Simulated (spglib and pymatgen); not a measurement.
An unreduced description of a crystal follows.

```
Li2CO3
1.0
   -0.89062    -6.14554    -3.47414
   -1.43554    -0.86104    -4.34194
    5.07438    -4.67374     1.74280
C Li O
2 4 6
Cartesian
  1.15324  -2.35036  -1.71416
  1.42570  -4.99261  -1.28026
  2.38716  -9.32643  -3.23239
 -0.97136  -1.51979  -3.67009
 -0.69890  -4.16204  -3.23619
  2.11470  -6.68418  -3.66629
  2.29227  -5.06272  -2.25132
 -1.27850  -6.02472  -5.86728
 -1.14888  -3.14130  -5.08504
  0.39224  -5.61249  -4.40607
  1.53127  -8.32484  -4.94322
  0.75116  -2.59153  -2.93029
```

**Question.** What is the symmetry of this crystal? Give space group, standard cell and sites.

**Answer.** Hexagonal, point group 6/mmm, Pearson symbol hP12; the primitive cell holds 12 atoms. Sites, in one of the equivalent choices of origin:

Space group P6₃/mcm (No. 193); a = 4.653 Å, b = 4.653 Å, c = 5.383 Å, α = 90.00°, β = 90.00°, γ = 120.00°

```tsv
atom	site	symmetry	x	y	z
Li	4d	3.2	0.3333	0.6667	0.0000
C	2a	-62m	0.0000	0.0000	0.2500
O	6g	m2m	0.2801	0.2801	0.7500
```

Structure: Materials Project mp-556777, relaxed with DFT. By spglib and pymatgen, symprec 0.01 Å.
